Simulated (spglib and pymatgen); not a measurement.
Space group P4/mmm (No. 123); a = 4.1442 Å, b = 4.1442 Å, c = 8.2991 Å, α = 90.00°, β = 90.00°, γ = 90.00°

```json
[
 {"atom": "Sr", "site": "1b", "symmetry": "4/mmm", "x": "0.0000", "y": "0.0000", "z": "0.5000"},
 {"atom": "Sm", "site": "1a", "symmetry": "4/mmm", "x": "0.0000", "y": "0.0000", "z": "0.0000"},
 {"atom": "B", "site": "8t", "symmetry": ".m.", "x": "0.2009", "y": "0.5000", "z": "0.2478"},
 {"atom": "B", "site": "2h", "symmetry": "4mm", "x": "0.5000", "y": "0.5000", "z": "0.3981"},
 {"atom": "B", "site": "2h", "symmetry": "4mm", "x": "0.5000", "y": "0.5000", "z": "0.0992"}
]
```

Problem. Decompose the zone-centre vibrations into irreducible representations and say which are IR or Raman active.

Solution. Point group 4/mmm, 14 atoms in the primitive cell, 42 modes. Γ = 4A1g + A2g + 2B1g + B2g + 5Eg + A1u + 6A2u + B1u + 2B2u + 7Eu. Acoustic: A2u + Eu. IR active: 5A2u + 6Eu. Raman active: 4A1g + 2B1g + B2g + 5Eg. Silent: A2g + A1u + B1u + 2B2u. (Labels as in phonopy's character tables, standard setting.)

The structure is the DFT-relaxed one (GGA, GGA+U or r2SCAN) of Materials Project entry mp-1217758. Analysis: spglib and pymatgen, 0.01 Å.
